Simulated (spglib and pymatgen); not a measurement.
**Nb2P5 in Pnma**

Space group Pnma (No. 62); a = 16.754 Å, b = 3.392 Å, c = 7.932 Å, α = β = γ = 90.00°

```
atom  site  symmetry       x       y       z
----  ----  --------  ------  ------  ------
Nb      4c       .m.  0.2739  0.2500  0.1731
Nb      4c       .m.  0.0949  0.2500  0.1647
P       4c       .m.  0.1853  0.7500  0.3465
P       4c       .m.  0.3150  0.2500  0.4970
P       4c       .m.  0.0400  0.2500  0.4631
P       4c       .m.  0.1148  0.2500  0.6839
P       4c       .m.  0.0224  0.2500  0.8787
```

All P atoms are moved by 0.15 Å along [001], the rest is kept.

Q: What space group results, and how do the sites split?

A: Orthorhombic, point group mm2 (order 4, from 8), Pearson symbol oP28. Geometry alone; nothing is said of energy. Sites in one of the equivalent settings:

Space group Pmn2₁ (No. 31); a = 3.3921 Å, b = 16.7545 Å, c = 7.9323 Å, α = 90.00°, β = 90.00°, γ = 90.00°

```csv
atom,site,symmetry,x,y,z
Nb,2a,m..,0.0000,0.9761,0.3269
Nb,2a,m..,0.0000,0.4761,0.1731
Nb,2a,m..,0.0000,0.1551,0.3353
Nb,2a,m..,0.0000,0.6551,0.1647
P,2a,m..,0.5000,0.0647,0.1724
P,2a,m..,0.0000,0.4353,0.8654
P,2a,m..,0.0000,0.9350,0.0219
P,2a,m..,0.0000,0.4350,0.5160
P,2a,m..,0.0000,0.7100,0.4820
P,2a,m..,0.0000,0.2100,0.0559
P,2a,m..,0.5000,0.3648,0.2029
P,2a,m..,0.0000,0.1352,0.8350
P,2a,m..,0.0000,0.2276,0.6403
P,2a,m..,0.5000,0.2724,0.3976
```

Structure: Materials Project mp-27672, relaxed with DFT. Analysis: spglib and pymatgen, 0.01 Å.
